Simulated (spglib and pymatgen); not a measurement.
BaAl9Fe2: hexagonal, a = 7.9413 Å, b = 7.9413 Å, c = 3.9505 Å, α = 90.00°, β = 90.00°, γ = 120.00°.

**Question.** Give the spacings of the planes (0 -1 2) and (100) and the angle between them.

**Answer.** d(0 -1 2) = 1.898 Å, d(100) = 6.877 Å, angle between normals 97.9°; both lie in the zone [021].

**Question.** Compute d for (3 0 -2) and (-2 1 3) and their interplanar angle.

**Answer.** d(3 0 -2) = 1.496 Å, d(-2 1 3) = 1.250 Å, angle between normals 153.8°; both lie in the zone [2 -5 3].

**Question.** Compute d for (-1 2 1) and (1 -1 2) and their interplanar angle.

**Answer.** d(-1 2 1) = 2.801 Å, d(1 -1 2) = 1.898 Å, angle between normals 59.2°; both lie in the zone [5 3 -1].

Structure: Materials Project mp-16483, relaxed with DFT. By spglib and pymatgen, symprec 0.01 Å.
